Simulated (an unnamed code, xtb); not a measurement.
One start relaxed at several levels (xtb for GFN2-xTB, else the unnamed code in def2-TZVP; the unnamed code runs restricted): [Ga(Me)2(NH3)]+, start shape: T-shaped, trans C/N.

```xyz
13

Ga     0.0140    -0.5723     0.4273
C     -0.0935     0.9261    -0.9480
H      0.8739     1.4279    -1.0125
H     -0.8571     1.6492    -0.6552
H     -0.3530     0.5059    -1.9226
C     -0.6150    -1.9056    -0.9761
H      0.1629    -2.0325    -1.7302
H     -1.5263    -1.5361    -1.4506
H     -0.8313    -2.8683    -0.5059
N      0.7151     0.9137     1.9914
H      1.5333     0.5741     2.5017
H     -0.0040     1.1039     2.6929
H      0.9810     1.8140     1.5878
```
Charge +1, spin multiplicity 1.

Bonds are judged by distance (1.2 times the sum of covalent radii, 1.32 for bridging hydrogen, 1.5 where pieces are held stiffly; atoms across a flat four-ring of two O, N, S or halogen bridges, and doubly bridged s-block atoms, are not joined).

```tsv
level	first stationary point	lowering from it (kcal/mol)	final structure	point group	C–Ga bonds (Å)	Ga–N bonds (Å)	C–H bonds (Å)	lowest mode (cm⁻¹)	rough cost (core-s, shared machine)
GFN2-xTB	very flat minimum (lowest mode 12 cm⁻¹; its symmetry is not resolved)	0.0	same bonds, T-shaped, trans C/C	C1	2.036	2.262	1.092 to 1.093	12	-
PBE	very flat minimum (lowest mode 17 cm⁻¹; its symmetry is not resolved)	0.0	same bonds, planar with angles of 105°, 105° and 150°	C1	1.943	2.148	1.097 to 1.100	17	300
B3LYP (VWN5)	very flat minimum (lowest mode 17 cm⁻¹; its symmetry is not resolved)	0.0	same bonds, planar with angles of 105°, 105° and 150°	C1	1.946	2.145	1.089 to 1.092	17	500
```
